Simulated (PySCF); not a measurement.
Ligand exchange on a metal centre used in film growth or etching (W Cl-CH3). All species are isolated molecules in the gas phase. One relaxed conformer stands for each flexible species; it need not be the lowest.

The LUMO from two functionals at the same geometries (PBE-D3(BJ)/def2-SVP), both in PySCF: PBE-D3(BJ)/def2-TZVP and B3LYP-D3(BJ)/def2-TZVP. B3LYP has the VWN-RPA correlation part, as in Gaussian. 

```json
[
 {"species": "0 of 6 Cl replaced by CH3 ([W(Cl)6])", "B3LYP-D3(BJ)/def2-TZVP (eV)": "-5.47"},
 {"species": "2 of 6 Cl replaced by CH3", "B3LYP-D3(BJ)/def2-TZVP (eV)": "-4.67"},
 {"species": "3 of 6 Cl replaced by CH3", "B3LYP-D3(BJ)/def2-TZVP (eV)": "-3.95"},
 {"species": "4 of 6 Cl replaced by CH3 ([W(Cl)2(CH3)4])", "B3LYP-D3(BJ)/def2-TZVP (eV)": "-3.86"},
 {"species": "5 of 6 Cl replaced by CH3", "B3LYP-D3(BJ)/def2-TZVP (eV)": "-2.99"},
 {"species": "6 of 6 Cl replaced by CH3 ([W(CH3)6])", "B3LYP-D3(BJ)/def2-TZVP (eV)": "-2.22"}
]
```

Task: What does PBE-D3(BJ)/def2-TZVP give for each?

Result: 
- 0 of 6 Cl replaced by CH3 ([W(Cl)6]): -5.74
- 2 of 6 Cl replaced by CH3: -5.16
- 3 of 6 Cl replaced by CH3: -4.50
- 4 of 6 Cl replaced by CH3 ([W(Cl)2(CH3)4]): -4.49
- 5 of 6 Cl replaced by CH3: -3.67
- 6 of 6 Cl replaced by CH3 ([W(CH3)6]): -2.89
Over these rows, drawn at random from the members with no instability flagged (it was tested for open shells, ions and some series alone), PBE minus B3LYP-D3(BJ): mean -0.55 eV, from -0.67 eV to -0.27 eV.
